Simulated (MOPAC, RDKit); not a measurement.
Pair of molecules: AsH3 (SMILES [AsH3]) (first 4 atoms) with C3H8 (SMILES CCC); geometry from B3LYP-D3(BJ)/def2-TZVP, rigid monomers moved along the line of their centres of mass till As1···C6 is 4.30 Å.
(charge 0, multiplicity 1):
```json
[
 {"atom": "As", "x (Å)": "-0.3378", "y (Å)": "-0.1415", "z (Å)": "-0.3731"},
 {"atom": "H", "x (Å)": "0.0443", "y (Å)": "0.0141", "z (Å)": "-1.8420"},
 {"atom": "H", "x (Å)": "0.7288", "y (Å)": "-1.2070", "z (Å)": "-0.1492"},
 {"atom": "H", "x (Å)": "0.6085", "y (Å)": "0.9752", "z (Å)": "0.0512"},
 {"atom": "C", "x (Å)": "0.6964", "y (Å)": "-0.8198", "z (Å)": "5.2241"},
 {"atom": "C", "x (Å)": "0.2071", "y (Å)": "-0.2613", "z (Å)": "3.8907"},
 {"atom": "C", "x (Å)": "-0.6380", "y (Å)": "0.9992", "z (Å)": "4.0508"},
 {"atom": "H", "x (Å)": "1.2987", "y (Å)": "-1.7197", "z (Å)": "5.0857"},
 {"atom": "H", "x (Å)": "1.3088", "y (Å)": "-0.0866", "z (Å)": "5.7550"},
 {"atom": "H", "x (Å)": "-0.1444", "y (Å)": "-1.0773", "z (Å)": "5.8730"},
 {"atom": "H", "x (Å)": "-0.3762", "y (Å)": "-1.0255", "z (Å)": "3.3684"},
 {"atom": "H", "x (Å)": "1.0679", "y (Å)": "-0.0442", "z (Å)": "3.2512"},
 {"atom": "H", "x (Å)": "-0.9856", "y (Å)": "1.3745", "z (Å)": "3.0867"},
 {"atom": "H", "x (Å)": "-1.5183", "y (Å)": "0.8038", "z (Å)": "4.6681"},
 {"atom": "H", "x (Å)": "-0.0666", "y (Å)": "1.7955", "z (Å)": "4.5342"}
]
```

Interaction energies are E(AB) − E(A) − E(B) at the monomers' geometry in the complex; basis-set methods are counterpoise corrected. RDKit's UFF carries no charges.

The state reached by AM1, PM3, PM7 isn't checked; PM7 holds dispersion and hydrogen-bond terms.

Run with MOPAC for AM1, PM3, PM7 (differences of heats of formation); RDKit for the force fields. Values without a source in brackets are computed.

One of these levels gives -0.9 kJ/mol for the interaction energy. Which one is it?
A. UFF
B. AM1
C. PM7
D. PM3

C, PM7. The others give -3.9 (UFF), 0.7 (AM1), 7.6 (PM3)
